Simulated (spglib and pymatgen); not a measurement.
# Zn15B6Rh17: a form to analyse

Given:

```
CELL_PARAMETERS angstrom
      2.85553     0.00000     0.00000
      0.00000    11.07499     0.00000
      0.00000     0.00000    14.91590
ATOMIC_POSITIONS crystal
  Zn 0.50000 0.50000 0.35320
  Zn 0.50000 0.00000 0.64940
  Zn 0.50000 0.38370 0.00280
  Zn 0.50000 0.61630 0.00280
  Zn 0.50000 0.11660 0.99260
  Zn 0.50000 0.88340 0.99260
  Zn 0.50000 0.37510 0.77020
  Zn 0.50000 0.62490 0.77020
  Zn 0.50000 0.13230 0.23670
  Zn 0.50000 0.86770 0.23670
  Zn 0.50000 0.29780 0.60380
  Zn 0.50000 0.70220 0.60380
  Zn 0.50000 0.20490 0.39750
  Zn 0.50000 0.79510 0.39750
  Zn 0.00000 0.00000 0.12130
  B  0.50000 0.50000 0.53200
  B  0.50000 0.00000 0.46810
  B  0.50000 0.14250 0.81990
  B  0.50000 0.85750 0.81990
  B  0.50000 0.35650 0.17730
  B  0.50000 0.64350 0.17730
  Rh 0.00000 0.24980 0.89100
  Rh 0.00000 0.75020 0.89100
  Rh 0.00000 0.24100 0.10760
  Rh 0.00000 0.75900 0.10760
  Rh 0.00000 0.50000 0.64320
  Rh 0.00000 0.00000 0.35560
  Rh 0.00000 0.17350 0.71680
  Rh 0.00000 0.82650 0.71680
  Rh 0.00000 0.33100 0.28130
  Rh 0.00000 0.66900 0.28130
  Rh 0.00000 0.50000 0.13380
  Rh 0.00000 0.00000 0.86410
  Rh 0.00000 0.12280 0.52820
  Rh 0.00000 0.87720 0.52820
  Rh 0.00000 0.37680 0.47210
  Rh 0.00000 0.62320 0.47210
  Rh 0.00000 0.50000 0.88370
```

Question: Find the space group, the conventional cell and the occupied Wyckoff positions.

Answer: Orthorhombic, point group mm2, Pearson symbol oP38; the primitive cell holds 38 atoms. Sites, in one of the equivalent choices of origin:

Space group Pmm2 (No. 25); a = 2.856 Å, b = 11.075 Å, c = 14.916 Å, α = 90.00°, β = 90.00°, γ = 90.00°

```csv
atom,site,symmetry,x,y,z
Zn,1d,mm2,0.5000,0.5000,0.3532
Zn,1c,mm2,0.5000,0.0000,0.6494
Zn,2h,m..,0.5000,0.3837,0.0028
Zn,2h,m..,0.5000,0.1166,0.9926
Zn,2h,m..,0.5000,0.3751,0.7702
Zn,2h,m..,0.5000,0.1323,0.2367
Zn,2h,m..,0.5000,0.2978,0.6038
Zn,2h,m..,0.5000,0.2049,0.3975
Zn,1a,mm2,0.0000,0.0000,0.1213
B,1d,mm2,0.5000,0.5000,0.5320
B,1c,mm2,0.5000,0.0000,0.4681
B,2h,m..,0.5000,0.1425,0.8199
B,2h,m..,0.5000,0.3565,0.1773
Rh,2g,m..,0.0000,0.2498,0.8910
Rh,2g,m..,0.0000,0.2410,0.1076
Rh,1b,mm2,0.0000,0.5000,0.6432
Rh,1a,mm2,0.0000,0.0000,0.3556
Rh,2g,m..,0.0000,0.1735,0.7168
Rh,2g,m..,0.0000,0.3310,0.2813
Rh,1b,mm2,0.0000,0.5000,0.1338
Rh,1a,mm2,0.0000,0.0000,0.8641
Rh,2g,m..,0.0000,0.1228,0.5282
Rh,2g,m..,0.0000,0.3768,0.4721
Rh,1b,mm2,0.0000,0.5000,0.8837
```

Structure: Materials Project mp-1215838, relaxed with DFT. (spglib and pymatgen; tolerance 0.01 Å.)
